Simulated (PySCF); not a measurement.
Stepwise substitution at one centre (Si Br-OH). Isolated molecules, 0 K electronic values unless said otherwise. One relaxed conformer stands for each flexible species; it need not be the lowest. Strings in code marks are SMILES.

The T1 excitation (TDA) from two functionals at the same geometries (PBE0-D4/def2-TZVP), both in PySCF: PBE-D3(BJ)/def2-TZVP and B3LYP-D3(BJ)/def2-TZVP. B3LYP has the VWN-RPA correlation part, as in Gaussian. Excitations are Tamm–Dancoff values on a coarser integration grid. The basis has no diffuse functions, so Rydberg states are missing or too high.

```tsv
species	PBE-D3(BJ)/def2-TZVP (eV)	B3LYP-D3(BJ)/def2-TZVP (eV)
1 of 4 Br replaced by OH (`Br[Si](Br)(Br)O` (H–O–Si–Br torsion 180°))	5.20	5.61
2 of 4 Br replaced by OH (`O[Si](O)(Br)Br` (H–O–Si–Br torsion -66°, Br–Si–O–H torsion -46°))	5.80	6.20
3 of 4 Br replaced by OH (`O[Si](Br)(O)O`)	6.43	6.94
4 of 4 Br replaced by OH (`O[Si](O)(O)O`)	6.80	7.50
```

Over these rows, drawn at random from the members with no instability flagged (it was tested for open shells, ions and some series alone), PBE minus B3LYP-D3(BJ): mean -0.51 eV, from -0.70 eV to -0.40 eV.
